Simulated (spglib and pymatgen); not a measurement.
Space group P4/nmm, origin choice 1 (No. 129); a = 9.767 Å, b = 9.767 Å, c = 7.241 Å, α = 90.00°, β = 90.00°, γ = 90.00°

```json
[
 {"atom": "Zr", "site": "2c", "symmetry": "4mm", "x": "0.5000", "y": "0.0000", "z": "0.0853"},
 {"atom": "Zr", "site": "2c", "symmetry": "4mm", "x": "0.0000", "y": "0.5000", "z": "0.4130"},
 {"atom": "V", "site": "8i", "symmetry": ".m.", "x": "0.1389", "y": "0.0000", "z": "0.1593"},
 {"atom": "V", "site": "4d", "symmetry": "..2/m", "x": "0.2500", "y": "0.2500", "z": "0.0000"},
 {"atom": "Sb", "site": "8j", "symmetry": "..m", "x": "0.3273", "y": "0.1727", "z": "0.3469"},
 {"atom": "Sb", "site": "8i", "symmetry": ".m.", "x": "0.0000", "y": "0.2519", "z": "0.1827"},
 {"atom": "Sb", "site": "2b", "symmetry": "-4m2", "x": "0.5000", "y": "0.5000", "z": "0.5000"}
]
```

### Question
What layers does a cut along (001) meet, and what is the surface unit cell?

### Answer
Surface mesh 9.767 Å × 9.767 Å, angle 90.0°, area 95.39 Å². The stacking repeats (up to a lateral shift) every 7.241 Å. Layers (atoms within 0.1 Å grouped), per mesh:

```json
[
 {"layer": "1", "height (Å)": "0.00", "atoms": "Sb4", "gap to next (Å)": "0.48"},
 {"layer": "2", "height (Å)": "0.48", "atoms": "Zr", "gap to next (Å)": "0.63"},
 {"layer": "3", "height (Å)": "1.11", "atoms": "Sb2", "gap to next (Å)": "0.63"},
 {"layer": "4", "height (Å)": "1.74", "atoms": "Zr", "gap to next (Å)": "0.48"},
 {"layer": "5", "height (Å)": "2.22", "atoms": "Sb4", "gap to next (Å)": "1.19"},
 {"layer": "6", "height (Å)": "3.41", "atoms": "Sb4", "gap to next (Å)": "0.17"},
 {"layer": "7", "height (Å)": "3.58", "atoms": "V4", "gap to next (Å)": "0.54"},
 {"layer": "8", "height (Å)": "4.11", "atoms": "Zr", "gap to next (Å)": "0.62"},
 {"layer": "9", "height (Å)": "4.73", "atoms": "V4", "gap to next (Å)": "0.62"},
 {"layer": "10", "height (Å)": "5.35", "atoms": "Zr", "gap to next (Å)": "0.54"},
 {"layer": "11", "height (Å)": "5.88", "atoms": "V4", "gap to next (Å)": "0.17"},
 {"layer": "12", "height (Å)": "6.05", "atoms": "Sb4", "gap to next (Å)": "1.19"}
]
```

Structure: Materials Project mp-29785, relaxed with DFT. By spglib and pymatgen, symprec 0.01 Å.
